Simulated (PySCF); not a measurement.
Gas-phase reaction: 4 InH3 + O2 = 2 In2O + 6 H2

Computed with PySCF (xtb for GFN2) and rigid-rotor harmonic-oscillator thermochemistry at 1 bar. † marks an energy on the PBE0/def2-TZVP geometry and frequencies; other levels use their own. MP2 freezes the core. Open shells (unrestricted): O2 (multiplicity 3); the rest are closed-shell singlets. GFN2 has no spin-polarisation term. B3LYP is the form with VWN-RPA correlation. In: scalar-relativistic def2 core potential, no spin-orbit coupling. InH3: computed as isolated molecules; such fragments, hydroxides, amides, oligomers or adducts are transient or little studied in the gas. MP2 isn't extrapolated to the basis-set limit; its ΔH°(298 K) is -812.5 kJ in def2-SVP and -960.2 kJ in def2-TZVPP. The harmonic model lacks anharmonicity and excited electronic states, which grow with temperature; levels with a mode under 35 cm⁻¹ are left out. Soft modes under 120 cm⁻¹ make the harmonic entropy rough for In2O.

ΔH° and ΔS° at 298 K: B3LYP/def2-TZVP† -879 kJ, 271 J/K; GFN2-xTB -1227 kJ, 259 J/K; HF/def2-TZVP† -656 kJ, 271 J/K; M06-2X/def2-TZVP† -901 kJ, 271 J/K; MP2/def2-SVP† -812 kJ, 271 J/K; MP2/def2-TZVPP† -960 kJ, 271 J/K.

**Question.** With the heat capacities included, give log10 K (1 bar) at 500, 800, 1800, 2000, 2500 K from B3LYP/def2-TZVP†, GFN2-xTB, HF/def2-TZVP†, M06-2X/def2-TZVP†, MP2/def2-SVP†, MP2/def2-TZVPP†.

**Answer.** 
| T (K) | B3LYP/def2-TZVP† | GFN2-xTB | HF/def2-TZVP† | M06-2X/def2-TZVP† | MP2/def2-SVP† | MP2/def2-TZVPP† |
|---|---|---|---|---|---|---|
| 500 | 106.4 | 142.0 | 83.1 | 108.7 | 99.4 | 114.9 |
| 800 | 72.5 | 94.4 | 58.0 | 73.9 | 68.1 | 77.8 |
| 1800 | 40.9 | 50.0 | 34.5 | 41.6 | 39.0 | 43.3 |
| 2000 | 38.3 | 46.4 | 32.5 | 38.9 | 36.6 | 40.5 |
| 2500 | 33.6 | 39.9 | 29.0 | 34.1 | 32.2 | 35.3 |
